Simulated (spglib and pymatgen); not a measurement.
Space group Aea2 (No. 41); a = 7.433 Å, b = 10.447 Å, c = 7.053 Å, α = β = γ = 90.00°

| atom | site | symmetry | x | y | z |
|---|---|---|---|---|---|
| Ba | 8b | 1 | 0.0909 | 0.1678 | 0.0015 |
| Ni | 8b | 1 | 0.2422 | 0.4235 | 0.2484 |
| Ni | 4a | ..2 | 0.0000 | 0.0000 | 0.5281 |
| N | 8b | 1 | 0.2774 | 0.4261 | 0.4963 |

Expand the sites to the full conventional cell.

28 atoms, in fractional coordinates:

```
atom       x       y       z
----  ------  ------  ------
Ba    0.0909  0.1678  0.0015
Ba    0.0909  0.6678  0.5015
Ba    0.4091  0.1678  0.5015
Ba    0.4091  0.6678  0.0015
Ba    0.5909  0.3322  0.0015
Ba    0.5909  0.8322  0.5015
Ba    0.9091  0.3322  0.5015
Ba    0.9091  0.8322  0.0015
Ni    0.2422  0.4235  0.2484
Ni    0.2422  0.9235  0.7484
Ni    0.2578  0.4235  0.7484
Ni    0.2578  0.9235  0.2484
Ni    0.7422  0.0765  0.2484
Ni    0.7422  0.5765  0.7484
Ni    0.7578  0.0765  0.7484
Ni    0.7578  0.5765  0.2484
Ni    0.0000  0.0000  0.5281
Ni    0.0000  0.5000  0.0281
Ni    0.5000  0.0000  0.0281
Ni    0.5000  0.5000  0.5281
N     0.2226  0.4261  0.9963
N     0.2226  0.9261  0.4963
N     0.2774  0.4261  0.4963
N     0.2774  0.9261  0.9963
N     0.7226  0.0739  0.9963
N     0.7226  0.5739  0.4963
N     0.7774  0.0739  0.4963
N     0.7774  0.5739  0.9963
```

The structure is the DFT-relaxed one (GGA, GGA+U or r2SCAN) of Materials Project entry mp-1228421. By spglib and pymatgen, symprec 0.01 Å.
